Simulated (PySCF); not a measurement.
Ga(F)2(Me)(OH2) (CH5F2GaO), SMILES O.[CH3][Ga]([F])[F] (of its parts, which are bonded in the computed structure), neutral, multiplicity 1.

Geometry: B3LYP-D3(BJ)/def2-SVP. The structure was generated by enumeration; whether it is a known compound was not checked.

Two levels are set side by side: PBE/def2-TZVP (PySCF) and HF/def2-TZVP (PySCF). Same geometry, gas phase. Differences are taken from unrounded values.

```json
[
 {"quantity": "orbital gap (eV)", "HF": "14.93", "PBE": "6.37", "PBE minus HF": "-8.56"},
 {"quantity": "highest occupied level (eV)", "HF": "-12.18", "PBE": "-7.49", "PBE minus HF": "4.69"},
 {"quantity": "lowest empty level (eV)", "HF": "2.75", "PBE": "-1.12", "PBE minus HF": "-3.87"},
 {"quantity": "dipole moment (D)", "HF": "2.76", "PBE": "2.65", "PBE minus HF": "-0.11"},
 {"quantity": "mean polarisability (bohr³)", "HF": "38.1", "PBE": "46.1", "PBE minus HF": "8.0"}
]
```

PBE's occupied levels lie high since its potential decays too fast outside the molecule; exact exchange lowers them and widens the gap. Loosely held outer electrons make PBE densities more polarisable. Differences between two approximate levels are no errors against the true value.

Rough cost on one machine, each run with all the roots and properties that it gave: HF against PBE about 1/3.
